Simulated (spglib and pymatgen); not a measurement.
An unreduced description of a crystal follows.

```cif
data_H12Cl4Cu2N4
_chemical_formula_sum 'Cl4 Cu2 H12 N4'
_space_group_name_H-M_alt 'P 1'
_space_group_IT_number 1
_cell_length_a 8.85094
_cell_length_b 6.01212
_cell_length_c 9.72276
_cell_angle_alpha 128.196
_cell_angle_beta 40.601
_cell_angle_gamma 132.786
loop_
_space_group_symop_operation_xyz
  'x, y, z'
loop_
_atom_site_label
_atom_site_type_symbol
_atom_site_fract_x
_atom_site_fract_y
_atom_site_fract_z
_atom_site_occupancy
Cl1 Cl 0.42401 0.98571 0.41645 1
Cl2 Cl 0.96891 0.25816 0.64400 1
Cl3 Cl 0.52003 0.53372 0.86844 1
Cl4 Cl 0.06493 0.80617 0.09599 1
Cu1 Cu 0.51995 0.03368 0.86848 1
Cu2 Cu 0.96899 0.75820 0.64396 1
H1 H 0.05981 0.97830 0.91012 1
H2 H 0.42913 0.16296 0.22546 1
H3 H 0.05981 0.25206 0.91012 1
H4 H 0.78593 0.35840 0.42722 1
H5 H 0.78593 0.97494 0.04376 1
H6 H 0.05981 0.62892 0.28698 1
H7 H 0.70301 0.43348 0.08522 1
H8 H 0.05981 0.35516 0.28698 1
H9 H 0.42913 0.53982 0.60232 1
H10 H 0.42913 0.81358 0.60232 1
H11 H 0.70301 0.81694 0.46868 1
H12 H 0.42913 0.43672 0.22546 1
N1 N 0.96965 0.01933 0.90443 1
N2 N 0.51929 0.77255 0.60801 1
N3 N 0.51929 0.29415 0.12961 1
N4 N 0.96965 0.49773 0.38283 1
```

Problem. Reduce this cell to its standard setting and name the space group.

Solution. Orthorhombic, point group mmm, Pearson symbol oS44; the primitive cell holds 22 atoms. Sites, in one of the equivalent choices of origin:

Space group Cmcm (No. 63); a = 7.641 Å, b = 10.507 Å, c = 6.012 Å, α = β = γ = 90.00°

```csv
atom,site,symmetry,x,y,z
Cu,4c,m2m,0.0000,0.1123,0.7500
H,16h,1,0.1884,0.3423,0.1131
H,8g,..m,0.1917,0.4793,0.2500
N,8g,..m,0.2392,0.3874,0.2500
Cl,4c,m2m,0.0000,0.1122,0.2500
Cl,4c,m2m,0.0000,0.6602,0.2500
```

Structure: Materials Project mp-862687, relaxed with DFT. Analysis: spglib and pymatgen, 0.01 Å.
